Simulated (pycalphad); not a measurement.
Source of the numbers: pycalphad with the COST 507 light-alloy database (1999); pressure 1 atm. These are 1990s assessments: newer ones move some temperatures and phases. Phase fractions are per mole of atoms.

Task: Give the equilibrium state of Zn-39.75Al (at.%) at 152 °C.

Result: HCP_ZN, fraction 0.590, with 0.31 Al at.%; FCC_A1, fraction 0.410, with 96.5 Al at.%.

Task: Give the equilibrium state of Zn-39.75Al (at.%) at 477 °C.

Result: LIQUID, fraction 0.888, with 35.5 Al at.%; FCC_A1, fraction 0.112, with 73.2 Al at.%.

FCC_A1 is fcc; HCP_ZN is hcp (Zn).
